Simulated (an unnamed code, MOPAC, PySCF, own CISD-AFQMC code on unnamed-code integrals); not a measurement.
Series Al-XY, Y = H, computed as singlets and as triplets. All species are isolated molecules in the gas phase. One relaxed conformer stands for each flexible species; it need not be the lowest. Strings in code marks are SMILES.

Quantity: adiabatic spin-state energy, in eV. HF references are unrestricted for open shells and restricted for singlets. The restricted reference of `[F][AlH-]`, `[OH][AlH-]` and `[NH2][AlH-]` is unstable towards unrestricted orbitals. AFQMC values (own CISD-AFQMC code on the unnamed code integrals) carry a statistical error of up to ±0.012 eV (one standard error) and the bias of the phaseless constraint. Semi-empirical values (MOPAC) are differences of heats of formation. Levels without diffuse functions put anions too high.

Level 1: frozen-core CCSD(T)/aug-cc-pVTZ // B3LYP-D3(BJ)/def2-TZVPD (unnamed code)
Level 2: frozen-core phaseless AFQMC with a CISD trial state/aug-cc-pVDZ // B3LYP-D3(BJ)/def2-TZVPD (own CISD-AFQMC code on the unnamed code integrals)
Level 3: M06-2X/6-31G* // B3LYP-D3(BJ)/def2-TZVPD (PySCF)
Level 4: AM1 // B3LYP-D3(BJ)/def2-TZVPD (MOPAC)

```
species                                             level 1  level 2  level 3  level 4
--------------------------------------------------  -------  -------  -------  -------
`[F][AlH-]`: multiplicity 3 minus multiplicity 1       1.08     1.07     1.19     0.48
`[NH2][AlH-]`: multiplicity 3 minus multiplicity 1     1.12     1.10     1.18     0.56
`[OH][AlH-]`: multiplicity 3 minus multiplicity 1      1.09     1.06     1.18     0.54
```
